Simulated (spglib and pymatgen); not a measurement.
Simulated powder pattern, Cu Kα1, λ = 1.54056 Å (kinematic, ideal powder, no thermal factors, no anomalous dispersion; the 14 strongest lines at most, above 1 %, up to 2θ = 90°):

| 2θ (°) | I/Imax (%) |
|---|---|
| 25.05 | 21 |
| 29.00 | 15 |
| 32.52 | 42 |
| 35.72 | 29 |
| 38.69 | 30 |
| 41.48 | 24 |
| 44.13 | 100 |
| 58.02 | 15 |
| 62.16 | 14 |
| 64.18 | 11 |
| 66.15 | 20 |
| 71.93 | 17 |
| 81.17 | 23 |
| 84.79 | 11 |

Pick the candidate that matches the pattern.
A) Dy3(SiNi3)2, Im-3m (No. 229), a = b = c = 8.7002 Å, α = β = γ = 90.00°
B) Nd3(SiNi3)2, Im-3m (No. 229), a = b = c = 8.9245 Å, α = β = γ = 90.00°
C) Lu2Si5Ni3, Ibam (No. 72), a = 9.6404 Å, b = 10.9272 Å, c = 5.5784 Å, α = β = γ = 90.00°
D) Dy(SiNi5)2, P4/nmm, origin choice 1 (No. 129), a = b = 8.0838 Å, c = 4.6317 Å, α = β = γ = 90.00°

A, Dy3(SiNi3)2, Im-3m (No. 229), a = b = c = 8.7002 Å, α = β = γ = 90.00°

Other candidates: Nd3(SiNi3)2, DFT-relaxed, Materials Project mp-1190765; Lu2Si5Ni3, DFT-relaxed, Materials Project mp-1105977; Dy(SiNi5)2, DFT-relaxed, Materials Project mp-542389.

Structure: Materials Project mp-1191905, relaxed with DFT. By spglib and pymatgen, symprec 0.01 Å.
